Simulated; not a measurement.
Job for the program: R-wB97X-V/def2-TZVPP on C3H7B (SMILES C=CBC), a point of a torsion scan.

Input for the program:
```yaml
crystal:
  periodic: [false, false, false]
  atoms:
    - {symbol: C, position_ang: [1.60922188, 0.56787606, 0.32770938]}
    - {symbol: C, position_ang: [1.07692887, -0.53562471, -0.19617461]}
    - {symbol: B, position_ang: [-0.43063207, -0.74041046, -0.50139622]}
    - {symbol: C, position_ang: [-1.52828217, 0.18095617, 0.14884520]}
    - {symbol: H, position_ang: [0.99851292, 1.41369376, 0.60121932]}
    - {symbol: H, position_ang: [2.67046779, 0.68770500, 0.48944970]}
    - {symbol: H, position_ang: [1.76862963, -1.33073381, -0.45991945]}
    - {symbol: H, position_ang: [-0.74275168, -1.57596082, -1.26495189]}
    - {symbol: H, position_ang: [-1.56649164, 1.11583170, -0.41302886]}
    - {symbol: H, position_ang: [-1.30941426, 0.45571744, 1.17845295]}
    - {symbol: H, position_ang: [-2.52896943, -0.24252106, 0.11707267]}
basis:
  gaussian:
    orbitals: def2-TZVPP
hamiltonian:
  xc: {name: wB97X-V}
scf: {lower_state_search: off}
```

It printed:

```
WARN dft: RAYON_NUM_THREADS=1 ignored (pool sized by the plan → 1); use --threads N
Functional definition: wB97X-V
these checks for a lower state are left out or cut short: stability, starts, cluster_reference, orbital_swaps, neighbouring_geometries, increment
integrals: 0.15 GiB planned
1122 factors; their error is unknown
integrals: 0.18 GiB planned
310 factors; integrals over basis functions are off by at most 9.1e-6 eV
mean field: 1.37 GiB planned
mean field evaluation 1: about -3896.5288 eV, gradient 4.5e1 eV
mean field evaluation 2: about -3899.0979 eV, gradient 2.9e1 eV
mean field evaluation 4: about -3901.0239 eV, gradient 1.1e0 eV
mean field evaluation 8: about -3901.0182 eV, gradient 5.1e-1 eV
mean field evaluation 16: about -3901.0185 eV, gradient 2.3e-5 eV
mean field -3901.01852065 eV, -143.3597864284 hartree, gradient 5.0e-6 eV, S^2 0.000000; 0 other end points of the search recorded, 0 dependent functions left out
reference -3901.01851858 eV, -143.3597863526 hartree; 15, 15 occupied and 207, 207 virtual orbitals, 1122 factors
Total energy: -3901.01851858 eV, -143.3597863526 hartree
Checks for a lower state left out: stability, starts, cluster_reference, orbital_swaps, neighbouring_geometries, increment
```

The calculation finished and met its thresholds.

Cost: roughly 6 core-seconds.
